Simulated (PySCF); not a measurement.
Gas-phase reaction: 2 SiHF₃ + Si + 4 H → 3 SiH₂F₂

Computed with PySCF and rigid-rotor harmonic-oscillator thermochemistry at 1 bar. The comparison is the NASA 1993 polynomial table, which mixes measured and estimated data. After a fit of one offset per element over all species, the range-separated, M06-2X, PBE0/def2-QZVP and CCSD(T)/def2-TZVPP enthalpies, where run, lie to one side of the table for SiH₂F₂ (+16 kJ/mol): a fault of the table's entry, another state or a shared error of the levels is possible; this was not checked at source. † marks an energy on the PBE0/def2-TZVP geometry and frequencies. Open shells (unrestricted): Si (multiplicity 3), H (multiplicity 2); the rest are closed-shell singlets. Spin-orbit splitting is ignored; it lowers the true energy and changes the entropy of Si. For this reaction the table lies outside the span of B3LYP, CCSD(T), M06-2X, MP2, PBE0, r2SCAN, ωB97M-V, ωB97X-V in their largest bases here; which side is off was not settled. The table's entry may be an old estimate for SiHF₃, SiH₂F₂ (not checked at source).

PBE0/def2-SVP† gives ΔH°(298 K) = -1203.5 kJ.

Task: What does PBE0/def2-QZVP† give, and where does the table lie?

Result: PBE0/def2-QZVP†: -1213.4 kJ. Table: -1292.7 kJ.
